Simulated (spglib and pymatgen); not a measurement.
# MnTl2P4H8O16: one structure

Space group P-1 (No. 2); a = 7.0545 Å, b = 7.6673 Å, c = 7.8303 Å, α = 81.42°, β = 73.85°, γ = 85.99°

```tsv
atom	site	symmetry	x	y	z
Mn	1e	-1	0.5000	0.5000	0.0000
Tl	2i	1	0.8919	0.2765	0.2084
H	2i	1	0.0559	0.2667	0.5889
H	2i	1	0.2594	0.0406	0.9630
H	2i	1	0.3744	0.3011	0.3549
H	2i	1	0.3870	0.1749	0.2068
P	2i	1	0.2507	0.8072	0.2479
P	2i	1	0.3341	0.2625	0.7412
O	2i	1	0.2630	0.9983	0.1565
O	2i	1	0.0735	0.7826	0.4224
O	2i	1	0.2554	0.6697	0.1265
O	2i	1	0.5693	0.2287	0.6573
O	2i	1	0.2547	0.3257	0.5810
O	2i	1	0.2479	0.0760	0.8328
O	2i	1	0.6982	0.6127	0.1190
O	2i	1	0.4425	0.2818	0.2295
```

Task: List the spots of the zero-order Laue zone for the beam along [010].

Result: one of each Friedel pair, out to 0.50 1/Å (kinematic intensities, thin crystal, no double diffraction; above 0.5 % of the strongest):

```
hkl     g (1/Å)  d (Å)  I (%)
------  -------  -----  -----
001       0.134  7.452     19
101       0.170  5.867    2.2
1 0 -1    0.225  4.447     18
002       0.268  3.726    100
102       0.269  3.718    0.5
201       0.289  3.457     14
200       0.295  3.387     16
1 0 -2    0.340  2.945    9.3
202       0.341  2.933     31
2 0 -1    0.356  2.809     28
103       0.389  2.568     30
003       0.403  2.484     20
301       0.427  2.344    4.5
302       0.451  2.216     15
1 0 -3    0.465  2.151    8.8
3 0 -1    0.496  2.014     17
```

Structure: Materials Project mp-1201959, relaxed with DFT. (spglib and pymatgen; tolerance 0.01 Å.)
